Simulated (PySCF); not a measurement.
Gas-phase reaction: 5 C₂H₅F ⇌ 3 HF + 3 C₃H₇ (i-propyl) + CHF₂

Computed with PySCF and rigid-rotor harmonic-oscillator thermochemistry at 1 bar. † marks an energy on the PBE0/def2-TZVP geometry and frequencies; other levels use their own. 6-31G* has spherical d functions here. Open shells (unrestricted): C₃H₇ (i-propyl) (multiplicity 2), CHF₂ (multiplicity 2); the rest are closed-shell singlets. B3LYP is the form with VWN-RPA correlation. CHF₂: computed as isolated molecules; such fragments, hydroxides, amides, oligomers or adducts are transient or little studied in the gas. The harmonic model lacks anharmonicity and excited electronic states, which grow with temperature; levels with a mode under 35 cm⁻¹ are left out. Internal rotation in C₂H₅F, C₃H₇ (i-propyl) is treated as a harmonic vibration of one conformer, which makes the entropy rough.

ΔH° and ΔS° at 298 K: B3LYP/6-31G* 688 kJ, 338 J/K; B3LYP/def2-TZVP† 566 kJ, 340 J/K; BLYP/def2-TZVP† 557 kJ, 340 J/K.

Problem. With the heat capacities included, give log10 K (1 bar) at 600, 1000, 1400, 2000, 2500 K from B3LYP/6-31G*, B3LYP/def2-TZVP†, BLYP/def2-TZVP†.

Solution. 
```tsv
T (K)	B3LYP/6-31G*	B3LYP/def2-TZVP†	BLYP/def2-TZVP†
600	-41.7	-30.9	-30.1
1000	-17.1	-10.6	-10.1
1400	-6.5	-1.9	-1.5
2000	1.3	4.6	4.9
2500	5.0	7.6	7.8
```
